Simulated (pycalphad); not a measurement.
Source of the numbers: pycalphad with the COST 507 light-alloy database (1999); pressure 1 atm. The database dates from 1999; later assessments differ in places, in temperatures and in the compounds included. Phase fractions are per mole of atoms. Diffusion is slow at the low end, where real alloys seldom reach equilibrium.

Question: Give the equilibrium state of Mg-19.72Al-0.4273Li (wt.%) at 800 K.

Answer: LIQUID, fraction 0.880, with 21.5 Al, 0.45 Li wt.%; HCP_A3, fraction 0.120, with 6.4 Al, 0.26 Li wt.%.

Question: Give the equilibrium state of Mg-19.72Al-0.4273Li (wt.%) at 350 K.

Answer: 
```
T = 350.00 K, P = 101325 Pa, N = 1 mol of atoms
G = -12764 J/mol, H = 38 J/mol, S = 36.58 J/(mol K)  (SER reference)
chemical potentials (J/mol): Mg -11562, Al -15875, Li -39930
phase             fraction      x(Mg)      x(Al)      x(Li)
HCP_A3              0.5837     0.9927     0.0069   0.000356
ALMG_GAMMA          0.3861     0.5860     0.4140       none
ALLI                0.0302   0.000186     0.5068     0.4930
```

Database names, with the compositions (at.%) that they take in these runs: ALMG_GAMMA: Mg 59 Al 41; ALLI: Al 51 Li 49 Mg 0. HCP_A3 is hcp. An entry "none" or "no" means that the model of the phase leaves that element out.
